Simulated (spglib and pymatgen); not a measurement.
Ca₂InPd₂: one structure

Space group C2/c (No. 15); a = 10.164 Å, b = 5.748 Å, c = 8.167 Å, α = γ = 90.00°, β = 104.73°

```csv
atom,site,symmetry,x,y,z
Ca,8f,1,0.3511,0.1465,0.3508
In,4e,2,0.0000,0.1522,0.2500
Pd,8f,1,0.1339,0.1380,0.0028
```

**Question.** Which reflections appear in the electron diffraction pattern down [112]?

**Answer.** one of each Friedel pair, out to 0.74 1/Å (kinematic intensities, thin crystal, no double diffraction; above 0.5 % of the strongest):

```
hkl      g (1/Å)  d (Å)  I (%)
-------  -------  -----  -----
1 -1 0     0.202  4.962     12
3 -1 -1    0.346  2.889     12
0 2 -1     0.370  2.701     45
3 1 -2     0.385  2.597     44
4 0 -2     0.421  2.375    100
4 -2 -1    0.526  1.902    6.4
5 -1 -2    0.536  1.865    2.1
1 -3 1     0.553  1.810    2.4
1 3 -2     0.578  1.731    1.0
5 1 -3     0.579  1.728    9.4
4 2 -3     0.594  1.685     12
3 -3 0     0.605  1.654    1.8
3 3 -3     0.671  1.489    3.4
6 -2 -2    0.692  1.445    0.9
5 -3 -1    0.717  1.394    3.1
7 -1 -3    0.738  1.356    1.5
```

Structure: Materials Project mp-20792, relaxed with DFT. Analysis: spglib and pymatgen, 0.01 Å.
